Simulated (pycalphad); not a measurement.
**Phase fractions of Al-0.49W (at.%)**

Computed with pycalphad from the COST 507 light-alloy database (1999), at 1 atm. These are 1990s assessments: newer ones move some temperatures and phases. Phase fractions are per mole of atoms.

| T (K) | LIQUID | AL4W | AL5W | FCC_A1 | AL12W |
|---|---|---|---|---|---|
| 1250 | 1.000 | - | - | - | - |
| 1170 | 0.990 | 0.010 | - | - | - |
| 1090 | 0.978 | - | 0.022 | - | - |
| 1010 | 0.974 | - | 0.026 | - | - |
| 930 | - | - | - | 0.940 | 0.060 |
| 850 | - | - | - | 0.938 | 0.062 |
| 770 | - | - | - | 0.937 | 0.063 |
| 690 | - | - | - | 0.937 | 0.063 |
| 610 | - | - | - | 0.936 | 0.064 |
| 530 | - | - | - | 0.936 | 0.064 |

Database names, with the compositions (at.%) that they take in these runs: AL4W: Al 80 W 20; AL5W: Al 83 W 17; AL12W: Al 92 W 8. FCC_A1 is fcc.
